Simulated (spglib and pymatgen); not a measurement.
This cell was written in a non-standard basis with a shifted origin.

```
CELL_PARAMETERS angstrom
      7.89428     3.50580     4.78743
     -4.68644     3.39011     4.52673
      6.24512    -8.49293     0.48813
ATOMIC_POSITIONS crystal
  Na 0.19423 0.38310 0.26022
  Na 0.53503 0.08030 0.21242
  P  0.92453 0.93630 0.47102
  P  0.42353 0.68040 0.79022
  P  0.30573 0.78300 0.68242
  P  0.80473 0.52710 0.00162
  S  0.28913 0.19030 0.88642
  S  0.44013 0.27310 0.58622
  S  0.29133 0.83370 0.03532
  S  0.80983 0.25990 0.59222
  S  0.89713 0.81660 0.06572
  S  0.83213 0.64680 0.40692
  S  0.60323 0.83520 0.82362
  S  0.13083 0.89710 0.40482
  S  0.91943 0.20350 0.88042
  S  0.43793 0.62970 0.43732
  S  0.12603 0.62820 0.64902
  S  0.59843 0.56630 0.06782
  Yb 0.58213 0.06560 0.68722
  Yb 0.14713 0.39780 0.78542
```

**Question.** What is the symmetry of this crystal? Give space group, standard cell and sites.

**Answer.** Triclinic, point group -1, Pearson symbol aP20; the primitive cell holds 20 atoms. Sites, in one of the equivalent choices of origin:

Space group P-1 (No. 2); a = 7.322 Å, b = 7.345 Å, c = 9.876 Å, α = 87.28°, β = 75.24°, γ = 87.97°

```tsv
atom	site	symmetry	x	y	z
Na	2i	1	0.5239	0.3725	0.3296
Yb	2i	1	0.0491	0.8830	0.2825
P	2i	1	0.7347	0.0301	0.0599
P	2i	1	0.0539	0.6052	0.5589
S	2i	1	0.6685	0.0031	0.2662
S	2i	1	0.3294	0.7445	0.0325
S	2i	1	0.0873	0.4838	0.7386
S	2i	1	0.1501	0.1915	0.4245
S	2i	1	0.1441	0.1723	0.0548
S	2i	1	0.2990	0.6970	0.4267
```

The structure is the DFT-relaxed one (GGA, GGA+U or r2SCAN) of Materials Project entry mp-10838. (spglib and pymatgen; tolerance 0.01 Å.)
